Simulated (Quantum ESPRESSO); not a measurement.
Quadrupole interaction in Rb₂LiYCl₆

```xyz
10
Lattice="0.0000 5.2402 5.2402 5.2402 0.0000 5.2402 5.2402 5.2402 0.0000" Properties=species:S:1:pos:R:3 pbc="T T T"
Rb     7.8603     7.8603     7.8603
Rb     2.6201     2.6201     2.6201
Li     5.2402     5.2402     5.2402
Y      0.0000     0.0000     0.0000
Cl     2.6380     5.2402     5.2402
Cl     7.8423     5.2402     5.2402
Cl     5.2402     2.6380     5.2402
Cl     5.2402     7.8423     5.2402
Cl     5.2402     5.2402     2.6380
Cl     5.2402     5.2402     7.8423
```
Geometry: a computed entry of the Materials Project; it was not checked against measured cells. It is Rb2LiYCl6 in Fm-3m; whether this form has been observed was not checked. Stability against distortions was not tested. The run has no spin polarisation.

Computed: field gradients by a PBE PAW density (pw.x of a modified build of Quantum ESPRESSO, JTH datasets) with the all-electron reconstruction of Petrilli and co-workers, 25 Ha, k-mesh 4×4×4 through Γ.

| site | site symmetry | Vzz (10²¹ V/m²) | η_Q | ∣C_Q∣ (MHz) |
|---|---|---|---|---|
| Rb (atoms 1, 2) | -43m | 0 | – | 0 (⁸⁵Rb) |
| Li (atom 3) | m-3m | 0 | – | 0 (⁷Li) |
| Y (atom 4) | m-3m | 0 | – | – |
| Cl (atoms 5, 6, 7, 8, 9, 10) | 4mm | 4.50 | 0.00 | 8.88 (³⁵Cl) |

Quadrupole moments taken as inputs (sizes, barn, from the tables of PySCF and pymatgen): ⁸⁵Rb 0.276, ⁷Li 0.0401, ³⁵Cl 0.0817.

Convention: |Vzz| is the largest principal value, η_Q = (Vxx − Vyy)/Vzz, |C_Q| = |eQVzz/h|. Cores are frozen. Against all-electron runs on small test molecules, this scheme's |Vzz| missed by −3 to −9 % on Cl. Static lattice: thermal averaging is not included.
